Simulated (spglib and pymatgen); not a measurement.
# NdTm3 in P6₃/mmc

Space group P6₃/mmc (No. 194); a = 7.189 Å, b = 7.189 Å, c = 5.735 Å, α = 90.00°, β = 90.00°, γ = 120.00°

```
atom  site  symmetry       x       y       z
----  ----  --------  ------  ------  ------
Nd      2d      -6m2  0.6667  0.3333  0.2500
Tm      6h       mm2  0.1643  0.3286  0.2500
```

Task: Generate every atomic position in the conventional cell.

Result: 8 atoms, in fractional coordinates:

```json
[
 {"atom": "Nd", "x": "0.3333", "y": "0.6667", "z": "0.7500"},
 {"atom": "Nd", "x": "0.6667", "y": "0.3333", "z": "0.2500"},
 {"atom": "Tm", "x": "0.1643", "y": "0.3286", "z": "0.2500"},
 {"atom": "Tm", "x": "0.1643", "y": "0.8357", "z": "0.2500"},
 {"atom": "Tm", "x": "0.3286", "y": "0.1643", "z": "0.7500"},
 {"atom": "Tm", "x": "0.6714", "y": "0.8357", "z": "0.2500"},
 {"atom": "Tm", "x": "0.8357", "y": "0.1643", "z": "0.7500"},
 {"atom": "Tm", "x": "0.8357", "y": "0.6714", "z": "0.7500"}
]
```

The structure is the DFT-relaxed one (GGA, GGA+U or r2SCAN) of Materials Project entry mp-1186332. Analysis: spglib and pymatgen, 0.01 Å.
